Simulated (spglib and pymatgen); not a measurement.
Ti$_{6}$Si$_{7}$Ni$_{16}$: cubic, a = 11.0893 Å, b = 11.0893 Å, c = 11.0893 Å, α = 90.00°, β = 90.00°, γ = 90.00°.

Task: Give the spacings of the planes (-2 -1 3) and (2 -1 3) and the angle between them.

Result: d(-2 -1 3) = 2.964 Å, d(2 -1 3) = 2.964 Å, angle between normals 64.6°; both lie in the zone [031].

Task: Compute d for (-1 3 2) and (2 -2 3) and their interplanar angle.

Result: d(-1 3 2) = 2.964 Å, d(2 -2 3) = 2.690 Å, angle between normals 97.4°; both lie in the zone [13 7 -4].

Task: Give the spacings of the planes (3 3 -1) and (112) and the angle between them.

Result: d(3 3 -1) = 2.544 Å, d(112) = 4.527 Å, angle between normals 68.0°; both lie in the zone [1 -1 0].

Coordinates from mp-3337 of the Materials Project (computed, not measured). (spglib and pymatgen; tolerance 0.01 Å.)
